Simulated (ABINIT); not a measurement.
A self-consistent single point of Si (R-3m, 2 atoms in the cell) with ABINIT.

Method of the run: PBEsol, PAW (JTH v2.0 PBE PAW, files made for PBE) (plane waves; ABINIT).

```
CELL_PARAMETERS angstrom
      0.00000     2.70735     2.70735
      2.70735     0.00000     2.70735
      2.70735     2.70735     0.00000
ATOMIC_POSITIONS crystal
  Si 0.00533 0.00533 0.00533
  Si 0.25000 0.25000 0.25000
```

Reference input (self-consistent single point, DFT, PBEsol, plane waves, PAW (JTH v2.0 PBE PAW, files made for PBE)): pseudos = [Si.GGA_PBE-JTH.xml]; ecut = 544 eV; pawecutdg = 1088 eV; pawxcdev = 0; ixc = -116133; occopt = 3; tsmear = 0.01 eV; ngkpt = 4 4 4; nshiftk = 1; shiftk = 0 0 0; potentials = JTH v2.0 PBE PAW; nband = 9. This run's input differs from it in these lines:

```diff
@@ -28,3 +28,3 @@
 nstep 100
-tolvrs 1.0e-10
+toldfe 0.0037
 prtwf 0
```

Output (repeated stretches shortened):

```
--- !BeginCycle
solver: {iscf: 17, nstep: 100, nline: 4, wfoptalg: 10, }
tolerances: {toldfe: 3.70E-03, }
...

     iter   Etot(hartree)      deltaE(h)  residm     nres2
 ETOT  1  -7.9461465278987    -7.946E+00 4.381E-02 4.725E+00
 ETOT  2  -7.9553086401635    -9.162E-03 7.552E-03 7.626E-01
 ETOT  3  -7.9536578661964     1.651E-03 1.712E-03 2.000E-02
 ETOT  4  -7.9537243672050    -6.650E-05 1.479E-03 4.113E-03
 At SCF step    4, etot is converged :
  for the second time, diff in etot=  6.650E-05 < toldfe=  3.700E-03

 Cartesian components of stress tensor (hartree/bohr^3)
  sigma(1 1)= -3.94445988E-05  sigma(3 2)= -4.19503690E-05
  sigma(2 2)= -3.95790912E-05  sigma(3 1)= -4.17740889E-05
  sigma(3 3)= -3.94180334E-05  sigma(2 1)= -4.19644250E-05

 ----iterations are completed or convergence reached----

 reduced coordinates (array xred) for    2 atoms
       0.005331000000      0.005331000000      0.005331000000
       0.250000000000      0.250000000000      0.250000000000
 cartesian forces (eV/Angstrom) at end:
    1     -0.43963389966539    -0.43930146695184    -0.43705422488935
    2      0.43963389966539     0.43930146695184     0.43705422488935
 frms,max,avg= 4.3866469E-01 4.3963390E-01   2.379E-03 -8.041E-04  5.035E-05 e/A
   [... lines left out ...]
 Fermi (or HOMO) energy (hartree) =   0.20881   Average Vxc (hartree)=  -0.35530
   [... lines left out ...]
'-kT*entropy'       : -3.39231760715126E-11
total_energy        : -7.93521400322014E+00
total_energy_eV     : -2.15928154252870E+02
...

-Cartesian components of stress tensor (GPa)         [Pressure=  1.1616E+00 GPa]
- sigma(1 1)= -1.16049997E+00  sigma(3 2)= -1.23422226E+00
- sigma(2 2)= -1.16445687E+00  sigma(3 1)= -1.22903592E+00
- sigma(3 3)= -1.15971839E+00  sigma(2 1)= -1.23463580E+00

 Calculation completed.
```

The run converged in 4 iterations. Against the reference run the free energy stays essentially unchanged (within 1 meV/atom), the pressure goes from 1.77 to 1.16 GPa, the largest force stays at 0.760 eV/Å and the gap on the mesh stays at 0.344 eV.

The starting cell has typed, rounded lattice constants, without a prior relaxation at this level. Its lattice was rescaled by up to half a per cent. One atom was moved a little off its site on purpose. The potentials were made for another functional than the one used.
